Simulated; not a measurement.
# Twisting the rings, from 4,4'-biphenylene with isocyanide ends, rings twisted by 0 degrees, between Ag (111) faces with adatoms, part 3 of 3

Wanted: G at twists from flat to perpendicular.

DFT PBE, plane waves, PAW; transmission of a junction between electrodes.

So far, transmission at the energy nearest the Fermi level, one spin: step 2 (transmission, twist 0 degree) 0.0192; step 3 (twist 20 degree) 0.0184; step 4 (twist 40 degree) 0.0159; step 6 (twist 60 degree) 0.0111.

### Step 8. The open system, twist 75 degree

This step: DFT PBE, plane waves, PAW; transmission of a junction between electrodes.

One ring is turned to 75°, with its anchor, and the junction is built anew at the same bond lengths.

The input, input.yaml:

```yaml
crystal:
  lattice:
    - [8.8034794258, 0.0, 0.0]
    - [4.4017397129, 7.6240368244, 0.0]
    - [0.0, 0.0, 30.4768415066]
  atoms:
    - { symbol: Ag, position: [0.833333333, 0.833333333, 0.0] }
    - { symbol: Ag, position: [0.833333333, 0.166666667, 0.0] }
    - { symbol: Ag, position: [0.833333333, 0.5, 0.0] }
    - { symbol: Ag, position: [0.166666667, 0.833333333, 0.0] }
    - { symbol: Ag, position: [0.166666667, 0.166666667, 0.0] }
    - { symbol: Ag, position: [0.166666667, 0.5, 0.0] }
    - { symbol: Ag, position: [0.5, 0.833333333, 0.0] }
    - { symbol: Ag, position: [0.5, 0.166666667, 0.0] }
    - { symbol: Ag, position: [0.5, 0.5, 0.0] }
    - { symbol: Ag, position: [0.944444444, 0.944444444, 0.078617189] }
    - { symbol: Ag, position: [0.944444444, 0.277777778, 0.078617189] }
    - { symbol: Ag, position: [0.944444444, 0.611111111, 0.078617189] }
    - { symbol: Ag, position: [0.277777778, 0.944444444, 0.078617189] }
    - { symbol: Ag, position: [0.277777778, 0.277777778, 0.078617189] }
    - { symbol: Ag, position: [0.277777778, 0.611111111, 0.078617189] }
    - { symbol: Ag, position: [0.611111111, 0.944444444, 0.078617189] }
    - { symbol: Ag, position: [0.611111111, 0.277777778, 0.078617189] }
    - { symbol: Ag, position: [0.611111111, 0.611111111, 0.078617189] }
    - { symbol: Ag, position: [0.055555556, 0.055555556, 0.157234379] }
    - { symbol: Ag, position: [0.055555556, 0.388888889, 0.157234379] }
    - { symbol: Ag, position: [0.055555556, 0.722222222, 0.157234379] }
    - { symbol: Ag, position: [0.388888889, 0.055555556, 0.157234379] }
    - { symbol: Ag, position: [0.388888889, 0.388888889, 0.157234379] }
    - { symbol: Ag, position: [0.388888889, 0.722222222, 0.157234379] }
    - { symbol: Ag, position: [0.722222222, 0.055555556, 0.157234379] }
    - { symbol: Ag, position: [0.722222222, 0.388888889, 0.157234379] }
    - { symbol: Ag, position: [0.722222222, 0.722222222, 0.157234379] }
    - { symbol: Ag, position: [0.5, 0.5, 0.230348365] }
    - { symbol: C, position: [0.500002166, 0.50000074, 0.299961877] }
    - { symbol: "N", position: [0.500003362, 0.500001148, 0.338416512] }
    - { symbol: C, position: [0.500004656, 0.500001717, 0.383955992] }
    - { symbol: C, position: [0.658959798, 0.427031461, 0.406303794] }
    - { symbol: C, position: [0.658342311, 0.427375321, 0.45215025] }
    - { symbol: C, position: [0.500007207, 0.500001049, 0.475843314] }
    - { symbol: C, position: [0.341670758, 0.57262777, 0.452150795] }
    - { symbol: C, position: [0.341050771, 0.572972195, 0.406304349] }
    - { symbol: C, position: [0.50000816, 0.499999805, 0.5241567] }
    - { symbol: C, position: [0.533760144, 0.617254115, 0.547849695] }
    - { symbol: C, position: [0.533822849, 0.617756149, 0.593696148] }
    - { symbol: C, position: [0.500006901, 0.499998883, 0.616044009] }
    - { symbol: C, position: [0.466192219, 0.382241676, 0.593695721] }
    - { symbol: C, position: [0.466256257, 0.382744553, 0.547849282] }
    - { symbol: "N", position: [0.500005171, 0.499999076, 0.661583475] }
    - { symbol: C, position: [0.500003331, 0.499999405, 0.700038123] }
    - { symbol: H, position: [0.782194237, 0.37010242, 0.388447986] }
    - { symbol: H, position: [0.783153847, 0.368781155, 0.469483135] }
    - { symbol: H, position: [0.216860217, 0.631221503, 0.46948412] }
    - { symbol: H, position: [0.217815364, 0.629901087, 0.388448971] }
    - { symbol: H, position: [0.558834209, 0.710671813, 0.530516721] }
    - { symbol: H, position: [0.559633519, 0.709313122, 0.611551927] }
    - { symbol: H, position: [0.440381017, 0.290684241, 0.611551149] }
    - { symbol: H, position: [0.441182406, 0.289327389, 0.530515993] }
    - { symbol: Ag, position: [0.5, 0.5, 0.769651635] }
    - { symbol: Ag, position: [0.277777778, 0.277777778, 0.842765621] }
    - { symbol: Ag, position: [0.277777778, 0.611111111, 0.842765621] }
    - { symbol: Ag, position: [0.277777778, 0.944444444, 0.842765621] }
    - { symbol: Ag, position: [0.611111111, 0.277777778, 0.842765621] }
    - { symbol: Ag, position: [0.611111111, 0.611111111, 0.842765621] }
    - { symbol: Ag, position: [0.611111111, 0.944444444, 0.842765621] }
    - { symbol: Ag, position: [0.944444444, 0.277777778, 0.842765621] }
    - { symbol: Ag, position: [0.944444444, 0.611111111, 0.842765621] }
    - { symbol: Ag, position: [0.944444444, 0.944444444, 0.842765621] }
    - { symbol: Ag, position: [0.388888889, 0.388888889, 0.921382811] }
    - { symbol: Ag, position: [0.388888889, 0.722222222, 0.921382811] }
    - { symbol: Ag, position: [0.388888889, 0.055555556, 0.921382811] }
    - { symbol: Ag, position: [0.722222222, 0.388888889, 0.921382811] }
    - { symbol: Ag, position: [0.722222222, 0.722222222, 0.921382811] }
    - { symbol: Ag, position: [0.722222222, 0.055555556, 0.921382811] }
    - { symbol: Ag, position: [0.055555556, 0.388888889, 0.921382811] }
    - { symbol: Ag, position: [0.055555556, 0.722222222, 0.921382811] }
    - { symbol: Ag, position: [0.055555556, 0.055555556, 0.921382811] }
kpoints:
  mp_grid: { grid: [4, 4, 1] }
scf:
  occupations: { method: fermi_dirac, width: 0.1 }
hamiltonian:
  xc: pbe
output:
  transmission: { leads: [[62, 8]], e_range: [-0.7, 0.7], de: 0.035, kmesh: [4, 4] }
  dos: { projected: true, e_range: [-5, 4] }
  write_potential: true
  write_density: true
  volumetric_format: npy
```

Command:

```sh
$ dft run input.yaml --threads 16 --pin off --max-ram 61440MiB --backend cuda --events-out ev --progress --plain --runs-dir out --max-vram 78GiB
```

Numbers of over 12 decimals in the logs are rounded to 6 here.

Output:

```text
[...]
Crystal: 71 atoms, lattice volume = 2045.546 Å³
Basis set: ecut = 420 eV, 39983 PW (Γ)
Bands: 581, of which v1, the nominal top of the filled ones, is band 484 counted from 1 (483 counted from 0)
Symmetry: 1 space group operations
[...]
k-points: 10 of 16 (time reversal used)
[...]
transmission: 344 of 380 steps passed
[...]
SCF converged after 15 iterations
[...]
--- Transmission ---
  basis      : 583 plane waves across, 38 finite elements along
  points     : 10, standing for a mesh of 4 x 4
  on the GPU : 10 of these points
[...]
filled         : 36.2 meV under the level at which it is neutral
    channels       : 7.687500e0 a spin
[...]
junction   : crystal 0 to crystal 0, 0.50 to 28.58 Å
    transmission   : 5.329510e-3 a spin
[...]
resistance     : 1.1790e0 Ω µm² beyond half of each lead's own
```

It took 2.7 min on 1 × NVIDIA GB200 with 16 threads of Arm Neoverse V2, shared host; peak memory 17 GiB; 19 min of CPU time.

Transmission, one spin against energy, zero at the Fermi level:

| energy (eV) | transmission, one spin |
| --- | --- |
| -0.700 | 2.2e-5 |
| -0.665 | 2.5e-5 |
| -0.595 | 3.5e-5 |
| -0.560 | 4.2e-5 |
| -0.490 | 6.2e-5 |
| -0.455 | 7.9e-5 |
| -0.420 | 1.0e-4 |
| -0.350 | 1.6e-4 |
| -0.315 | 2.2e-4 |
| -0.280 | 2.9e-4 |
| -0.210 | 5.2e-4 |
| -0.175 | 7.2e-4 |
| -0.105 | 0.00142 |
| -0.070 | 0.00210 |
| -0.035 | 0.00317 |
| 0.000 | 0.00533 |
| 0.035 | 0.00839 |
| 0.070 | 0.0150 |
| 0.105 | 0.0295 |
| 0.175 | 0.182 |
| 0.210 | 0.579 |
| 0.245 | 0.946 |
| 0.280 | 0.599 |
| 0.315 | 0.404 |
| 0.350 | 0.300 |
| 0.420 | 0.326 |
| 0.455 | 0.451 |
| 0.490 | 0.709 |
| 0.525 | 0.944 |
| 0.560 | 0.657 |
| 0.595 | 0.293 |
| 0.665 | 0.0785 |
| 0.700 | 0.0490 |

The conductance is 0.00734 G₀; the transmission at the nearest energy alone would give 0.00533 G₀, so T(E) varies within the thermal window. The conductance is 0.46 times that of the last run that gave one. The lead's Hamiltonian steps by 67.5 meV, which the program calls too much for a lead. The largest term of the program's error estimate is 288 %, from the steps of its leads' Hamiltonians or their offsets.

### Step 9. The open system, twist 90 degree

One ring is turned to 90°, with its anchor, and the junction is built anew at the same bond lengths.

Changes to input.yaml since step 8:

```diff
@@ -4,3 +4,3 @@
     - [4.4017397129, 7.6240368244, 0.0]
-    - [0.0, 0.0, 30.4768415066]
+    - [0.0, 0.0, 30.4768415065]
   atoms:
@@ -34,26 +34,26 @@
     - { symbol: Ag, position: [0.5, 0.5, 0.230348365] }
-    - { symbol: C, position: [0.500002166, 0.50000074, 0.299961877] }
-    - { symbol: "N", position: [0.500003362, 0.500001148, 0.338416512] }
-    - { symbol: C, position: [0.500004656, 0.500001717, 0.383955992] }
-    - { symbol: C, position: [0.658959798, 0.427031461, 0.406303794] }
-    - { symbol: C, position: [0.658342311, 0.427375321, 0.45215025] }
-    - { symbol: C, position: [0.500007207, 0.500001049, 0.475843314] }
-    - { symbol: C, position: [0.341670758, 0.57262777, 0.452150795] }
-    - { symbol: C, position: [0.341050771, 0.572972195, 0.406304349] }
-    - { symbol: C, position: [0.50000816, 0.499999805, 0.5241567] }
-    - { symbol: C, position: [0.533760144, 0.617254115, 0.547849695] }
-    - { symbol: C, position: [0.533822849, 0.617756149, 0.593696148] }
-    - { symbol: C, position: [0.500006901, 0.499998883, 0.616044009] }
-    - { symbol: C, position: [0.466192219, 0.382241676, 0.593695721] }
-    - { symbol: C, position: [0.466256257, 0.382744553, 0.547849282] }
-    - { symbol: "N", position: [0.500005171, 0.499999076, 0.661583475] }
-    - { symbol: C, position: [0.500003331, 0.499999405, 0.700038123] }
-    - { symbol: H, position: [0.782194237, 0.37010242, 0.388447986] }
-    - { symbol: H, position: [0.783153847, 0.368781155, 0.469483135] }
-    - { symbol: H, position: [0.216860217, 0.631221503, 0.46948412] }
-    - { symbol: H, position: [0.217815364, 0.629901087, 0.388448971] }
-    - { symbol: H, position: [0.558834209, 0.710671813, 0.530516721] }
-    - { symbol: H, position: [0.559633519, 0.709313122, 0.611551927] }
-    - { symbol: H, position: [0.440381017, 0.290684241, 0.611551149] }
-    - { symbol: H, position: [0.441182406, 0.289327389, 0.530515993] }
+    - { symbol: C, position: [0.500002109, 0.500001144, 0.299961877] }
+    - { symbol: "N", position: [0.500003274, 0.500001776, 0.338416512] }
+    - { symbol: C, position: [0.500004531, 0.50000261, 0.383955992] }
+    - { symbol: C, position: [0.658959654, 0.427032483, 0.406303799] }
+    - { symbol: C, position: [0.65834213, 0.42737661, 0.452150255] }
+    - { symbol: C, position: [0.500007007, 0.500002475, 0.475843314] }
+    - { symbol: C, position: [0.341670577, 0.572629059, 0.45215079] }
+    - { symbol: C, position: [0.341050627, 0.572973218, 0.406304344] }
+    - { symbol: C, position: [0.50000792, 0.500001513, 0.5241567] }
+    - { symbol: C, position: [0.492523738, 0.640868837, 0.547849687] }
+    - { symbol: C, position: [0.492424675, 0.641447656, 0.59369614] }
+    - { symbol: C, position: [0.500006719, 0.500000373, 0.616044009] }
+    - { symbol: C, position: [0.507589997, 0.358553406, 0.593695728] }
+    - { symbol: C, position: [0.507492219, 0.359133298, 0.547849289] }
+    - { symbol: "N", position: [0.500005026, 0.500000203, 0.661583475] }
+    - { symbol: C, position: [0.500003238, 0.500000131, 0.700038123] }
+    - { symbol: H, position: [0.782194108, 0.370103339, 0.388447996] }
+    - { symbol: H, position: [0.783153652, 0.368782545, 0.469483145] }
+    - { symbol: H, position: [0.216860022, 0.631222893, 0.46948411] }
+    - { symbol: H, position: [0.217815235, 0.629902006, 0.388448961] }
+    - { symbol: H, position: [0.485078039, 0.752556288, 0.530516708] }
+    - { symbol: H, position: [0.486136333, 0.75127998, 0.611551914] }
+    - { symbol: H, position: [0.513877868, 0.248720511, 0.611551163] }
+    - { symbol: H, position: [0.514938103, 0.247446407, 0.530516007] }
     - { symbol: Ag, position: [0.5, 0.5, 0.769651635] }
```

Output:

```text
[...]
Crystal: 71 atoms, lattice volume = 2045.546 Å³
Basis set: ecut = 420 eV, 39983 PW (Γ)
Bands: 581, of which v1, the nominal top of the filled ones, is band 484 counted from 1 (483 counted from 0)
Symmetry: 1 space group operations
[...]
k-points: 10 of 16 (time reversal used)
[...]
transmission: 343 of 380 steps passed
[...]
SCF converged after 16 iterations
[...]
--- Transmission ---
  basis      : 583 plane waves across, 38 finite elements along
  points     : 10, standing for a mesh of 4 x 4
  on the GPU : 10 of these points
[...]
filled         : 35.9 meV under the level at which it is neutral
    channels       : 7.687500e0 a spin
[...]
junction   : crystal 0 to crystal 0, 0.50 to 28.58 Å
    transmission   : 7.522016e-5 a spin
[...]
resistance     : 1.1615e2 Ω µm² beyond half of each lead's own
```

Run time: 3 min. Hardware: 1 × NVIDIA GB200 with 16 threads; peak memory 17 GiB; 23 min of CPU time.

Transmission, one spin against energy, zero at the Fermi level:

energy (eV), log10 transmission, one spin and a bar from the least value:
```
   -0.700       -5.8 
   -0.665       -5.8 
   -0.630       -5.7 #
   -0.595       -5.7 #
   -0.560       -5.6 ##
   -0.525       -5.6 ##
   -0.490       -5.5 ###
   -0.420       -5.3 ####
   -0.385       -5.3 ####
   -0.350       -5.2 #####
   -0.315       -5.1 ######
   -0.280       -5.0 ######
   -0.245       -4.9 #######
   -0.210       -4.8 ########
   -0.175       -4.7 #########
   -0.140       -4.6 #########
   -0.105       -4.5 ##########
   -0.070       -4.4 ###########
   -0.035       -4.3 ############
    0.000       -4.1 #############
    0.035       -4.0 ##############
    0.070       -3.9 ###############
    0.105       -3.7 ################
    0.140       -3.5 ##################
    0.175       -3.3 ###################
    0.210       -3.1 #####################
    0.245       -2.7 ########################
    0.280       -2.3 ###########################
    0.315       -1.9 ##############################
    0.350       -2.0 ##############################
    0.385       -2.3 ###########################
    0.420       -2.7 #########################
    0.490       -3.0 ######################
    0.525       -3.1 #####################
    0.560       -3.2 ####################
    0.595       -3.3 ####################
    0.630       -3.3 ###################
    0.665       -3.4 ###################
    0.700       -3.4 ###################
```

The conductance is 7.5e-5 G₀. The conductance is 0.010 times that of the last run that gave one. The lead's Hamiltonian steps by 67.4 meV, which the program calls too much for a lead. The largest term of the program's error estimate is 821 %, from band edges of the leads and from resonances.

### Step 10. Side by side

Times are for 1 × NVIDIA GB200 with 16 threads of Arm Neoverse V2, shared host. Results by setting:

```csv
no.,twist (degree),"transmission at the energy nearest the Fermi level, one spin",step of the lead's Hamiltonian (meV),conductance of the junction (S/m²),conductance of the junction (G₀),added resistance times area (Ω um²),time,memory (GiB)
1,0,0.01925,68,3.52e12,0.03053,0.2826,2.4 min,17
2,20,0.01838,68,3.33e12,0.02881,0.2996,2.3 min,17
3,40,0.01589,67.9,2.76e12,0.02394,0.3607,2.4 min,17
4,60,0.01114,67.7,1.85e12,0.01600,0.5403,2.4 min,17
5,75,0.005330,67.5,8.47e11,0.007340,1.179,2.7 min,17
6,90,7.52e-5,67.4,8.61e9,7.46e-5,116.2,3 min,17
```

The runs together. The transmission by energy, zero at the Fermi level:

| energy (eV) | 0 | 20 | 40 | 60 | 75 | 90 |
| --- | --- | --- | --- | --- | --- | --- |
| -0.700 | 1.4e-4 | 1.3e-4 | 1.0e-4 | 5.9e-5 | 2.2e-5 | 1.4e-6 |
| -0.630 | 1.8e-4 | 1.7e-4 | 1.3e-4 | 7.9e-5 | 3.0e-5 | 1.8e-6 |
| -0.595 | 2.1e-4 | 1.9e-4 | 1.6e-4 | 9.2e-5 | 3.5e-5 | 2.0e-6 |
| -0.525 | 2.8e-4 | 2.6e-4 | 2.1e-4 | 1.3e-4 | 5.0e-5 | 2.7e-6 |
| -0.490 | 3.3e-4 | 3.1e-4 | 2.6e-4 | 1.6e-4 | 6.2e-5 | 3.1e-6 |
| -0.420 | 5.0e-4 | 4.7e-4 | 3.9e-4 | 2.5e-4 | 1.0e-4 | 4.5e-6 |
| -0.350 | 7.5e-4 | 7.1e-4 | 6.1e-4 | 3.9e-4 | 1.6e-4 | 6.4e-6 |
| -0.315 | 9.7e-4 | 9.3e-4 | 8.0e-4 | 5.2e-4 | 2.2e-4 | 8.0e-6 |
| -0.245 | 0.00159 | 0.00153 | 0.00133 | 8.9e-4 | 3.8e-4 | 1.2e-5 |
| -0.210 | 0.00209 | 0.00202 | 0.00176 | 0.00119 | 5.2e-4 | 1.5e-5 |
| -0.140 | 0.00378 | 0.00366 | 0.00320 | 0.00221 | 9.9e-4 | 2.3e-5 |
| -0.070 | 0.00768 | 0.00743 | 0.00652 | 0.00455 | 0.00210 | 3.8e-5 |
| -0.035 | 0.0116 | 0.0112 | 0.00977 | 0.00683 | 0.00317 | 4.9e-5 |
| 0.000 | 0.0192 | 0.0184 | 0.0159 | 0.0111 | 0.00533 | 7.5e-5 |
| 0.035 | 0.0328 | 0.0312 | 0.0265 | 0.0181 | 0.00839 | 9.0e-5 |
| 0.070 | 0.066 | 0.0616 | 0.0503 | 0.0330 | 0.0150 | 1.3e-4 |
| 0.140 | 0.545 | 0.47 | 0.322 | 0.171 | 0.0666 | 2.9e-4 |
| 0.175 | 0.877 | 0.943 | 0.879 | 0.522 | 0.182 | 4.8e-4 |
| 0.210 | 0.376 | 0.432 | 0.656 | 0.940 | 0.579 | 8.8e-4 |
| 0.245 | 0.168 | 0.19 | 0.280 | 0.533 | 0.946 | 0.00192 |
| 0.315 | 0.0707 | 0.0763 | 0.105 | 0.190 | 0.404 | 0.0114 |
| 0.350 | 0.0512 | 0.0567 | 0.0769 | 0.131 | 0.300 | 0.0108 |
| 0.420 | 0.0333 | 0.0372 | 0.0514 | 0.0952 | 0.326 | 0.00223 |
| 0.490 | 0.0276 | 0.0311 | 0.0448 | 0.0979 | 0.709 | 9.6e-4 |
| 0.525 | 0.0264 | 0.0300 | 0.0445 | 0.109 | 0.944 | 7.4e-4 |
| 0.595 | 0.0263 | 0.0305 | 0.0485 | 0.166 | 0.293 | 5.3e-4 |
| 0.630 | 0.0273 | 0.0320 | 0.0533 | 0.228 | 0.142 | 4.8e-4 |
| 0.700 | 0.0306 | 0.0367 | 0.0687 | 0.533 | 0.0490 | 4.1e-4 |

### Step 11. What came out

| Property | Result |
| --- | --- |
| conductance, twist 0° | 0.0305 G₀ (one error term of 278 %, so a rough value at best) |
| conductance, twist 20° | 0.0288 G₀ (one error term of 274 %, so a rough value at best) |
| conductance, twist 40° | 0.0239 G₀ (one error term of 297 %, so a rough value at best) |
| thermopower, twist 40° | -166 μV/K (rough, as the conductance is) |
| conductance, twist 60° | 0.0160 G₀ (one error term of 257 %, so a rough value at best) |
| thermopower, twist 60° | -162 μV/K (rough, as the conductance is) |
| conductance, twist 75° | 0.00734 G₀ (one error term of 288 %, so a rough value at best) |
| conductance, twist 90° | 7.5e-5 G₀ (one error term of 821 %, so a rough value at best) |

The geometries were built with one ring and its anchor turned and were not relaxed; the contacts and the cell's length stay the same. A plain interpolation of the computed T(E) gives 0.0322 G₀ for that run; the program's 0.0305 G₀ comes from its own average, which also places band edges between the computed energies. A plain interpolation of the computed T(E) gives 0.0303 G₀ for that run; the program's 0.0288 G₀ comes from its own average, which also places band edges between the computed energies. A plain interpolation of the computed T(E) gives 0.0251 G₀ for that run; the program's 0.0239 G₀ comes from its own average, which also places band edges between the computed energies. A plain interpolation of the computed T(E) gives 0.0168 G₀ for that run; the program's 0.0160 G₀ comes from its own average, which also places band edges between the computed energies. A plain interpolation of the computed T(E) gives 0.00771 G₀ for that run; the program's 0.00734 G₀ comes from its own average, which also places band edges between the computed energies. A peak of T(E) lies close to the Fermi level, so the values hang on its place, which a semilocal functional gives only roughly, and a spin-polarised solution was not tried. The mesh of 4 × 4 points across the current is coarse: where the lead's channel count steps, T(E) can show bumps that belong to the mesh. Transport is coherent and elastic here: the atoms are frozen, so scattering by vibrations plays no part. In 6 runs the program finds the step of the lead's Hamiltonian too large, so longer leads may change the transmission. One term of the program's error estimate for a conductance, of a junction or of the perfect wire, reaches 821 % in this session. A cell with an odd number of electrons ran without spin; a level of the scatterer near the Fermi level could split if spin were allowed.

[Logs are printed without paths, hosts, clocks, repeated set-up lines and the standing remarks that a program may print on its own settings, such as how far it seeks lower states.]

[Hosts, paths, dates, database ids (printed as entryN), source tags and the programs' standing remarks are cut or masked in the printed files.]
